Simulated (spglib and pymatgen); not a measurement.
## FeCu₃S₈: one structure

This cell was written in a non-standard basis with a shifted origin.

```
CELL_PARAMETERS angstrom
     -8.02158     4.63126    -3.31743
      8.02158     0.00000     0.00000
      4.01079    -2.31563    -3.31743
ATOMIC_POSITIONS crystal
  Cu 0.42312 0.94277 0.68361
  Cu 0.92312 0.94277 0.18361
  Cu 0.92312 0.44277 0.18361
  Fe 0.42312 0.44277 0.68361
  S  0.82144 0.44277 0.48026
  S  0.32553 0.96642 0.16038
  S  0.04436 0.16202 0.68319
  S  0.32511 0.24717 0.40244
  S  0.02479 0.44277 0.88696
  S  0.52071 0.91912 0.20684
  S  0.80188 0.72352 0.68403
  S  0.52113 0.63837 0.96478
```

Problem. Determine the space group and list the independent atoms.

Solution. Trigonal, point group -3, Pearson symbol hR12; the primitive cell holds 12 atoms. Sites, in one of the equivalent choices of origin:

Space group R-3, hexagonal axes (No. 148); a = b = 8.0216 Å, c = 9.9523 Å, α = β = 90.00°, γ = 120.00°

```json
[
 {"atom": "Fe", "site": "3a", "symmetry": "-3.", "x": "0.0000", "y": "0.0000", "z": "0.0000"},
 {"atom": "Cu", "site": "9e", "symmetry": "-1", "x": "0.0000", "y": "0.5000", "z": "0.0000"},
 {"atom": "S", "site": "18f", "symmetry": "1", "x": "0.2524", "y": "0.2240", "z": "0.1264"},
 {"atom": "S", "site": "6c", "symmetry": "3.", "x": "0.0000", "y": "0.0000", "z": "0.3983"}
]
```

Structure: Materials Project mp-1224980, relaxed with DFT. Worked out with spglib and pymatgen to 0.01 Å.
